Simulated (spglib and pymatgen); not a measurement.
```
CsNdTe2
1.0
    2.33751     1.34956     8.93575
   -2.33751     1.34956     8.93575
    0.00000    -2.69912     8.93575
Cs Nd Te
1 1 2
Direct
  0.50000   0.50000   0.50000
  0.00000   0.00000   0.00000
  0.26830   0.26830   0.26830
  0.73170   0.73170   0.73170
```

Problem. Compute the reciprocal basis b1, b2, b3 (a_i·b_j = 2π δ_ij).

Solution. rows in 1/Å:
```
 1.3440   0.7760   0.2344
-1.3440   0.7760   0.2344
 0.0000  -1.5519   0.2344
```

Zone volume 1.467 Å⁻³.

Problem. Reduce the Γ-centred 8×8×8 Monkhorst–Pack mesh by symmetry and time reversal: how many points are left?

Solution. 65 of 512.

Problem. Give a standard band path and its points in this reciprocal basis.

Solution. One answer among several that fit: the path of Hinuma et al. (seekpath, lattice type hR1): Γ–T, T–H_2, H_0–L, L–Γ, Γ–S_0, S_2–F, F–Γ.

```csv
point,k1,k2,k3
Γ,0.0000,0.0000,0.0000
T,0.5000,0.5000,0.5000
H_2,0.8181,0.1819,0.5000
H_0,0.5000,-0.1819,0.1819
L,0.5000,0.0000,0.0000
S_0,0.3409,-0.3409,0.0000
S_2,0.6591,0.0000,0.3409
F,0.5000,0.0000,0.5000
```

Structure: Materials Project mp-11742, relaxed with DFT. Analysis: spglib and pymatgen, 0.01 Å.
